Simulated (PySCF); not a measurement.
All values below come from PBE-D3(BJ)/def2-TZVP // B3LYP-D3(BJ)/def2-TZVP in PySCF 2.14.0. All species are isolated molecules in the gas phase. One relaxed conformer stands for a flexible species; it need not be the lowest. 

Reference species (SMILES): `C(=[SiH2])B` (neutral, multiplicity 1).

- LUMO = -3.21 eV
- HOMO = -6.53 eV

Changed species: `CB=[SiH2]`.

Q: What does the change do to the LUMO and HOMO?

A: the LUMO increases by 0.09 eV, to -3.12 eV; the HOMO rises by 1.76 eV, to -4.77 eV.
